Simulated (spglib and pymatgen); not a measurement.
Space group P-1 (No. 2); a = 7.061 Å, b = 9.201 Å, c = 9.294 Å, α = 72.60°, β = 77.49°, γ = 79.78°

```
atom  site  symmetry       x       y       z
----  ----  --------  ------  ------  ------
Sc      2i         1  0.9163  0.3056  0.0613
Sc      2i         1  0.6003  0.1913  0.4493
H       2i         1  0.2963  0.4154  0.5140
H       2i         1  0.1923  0.2758  0.5013
H       2i         1  0.2715  0.2617  0.6584
H       2i         1  0.5707  0.2359  0.0053
H       2i         1  0.2671  0.7554  0.1510
H       2i         1  0.2593  0.9086  0.0058
N       2i         1  0.3042  0.2984  0.5415
N       2i         1  0.2849  0.7913  0.0341
Cl      2i         1  0.9091  0.0855  0.2977
Cl      2i         1  0.4148  0.0485  0.3351
Cl      2i         1  0.2002  0.1812  0.9327
Cl      2i         1  0.2368  0.6893  0.4242
Cl      2i         1  0.1055  0.4569  0.1577
Cl      2i         1  0.6026  0.4127  0.2136
```

**Question.** How many optical modes are there at Γ, of which symmetry, and which show in IR and Raman spectra?

**Answer.** Point group -1, 32 atoms in the primitive cell, 96 modes. Γ = 48Ag + 48Au. Acoustic: 3Au. IR active: 45Au. Raman active: 48Ag. Silent: none. (Labels as in phonopy's character tables, standard setting.)

The structure is the DFT-relaxed one (GGA, GGA+U or r2SCAN) of Materials Project entry mp-24741. By spglib and pymatgen, symprec 0.01 Å.
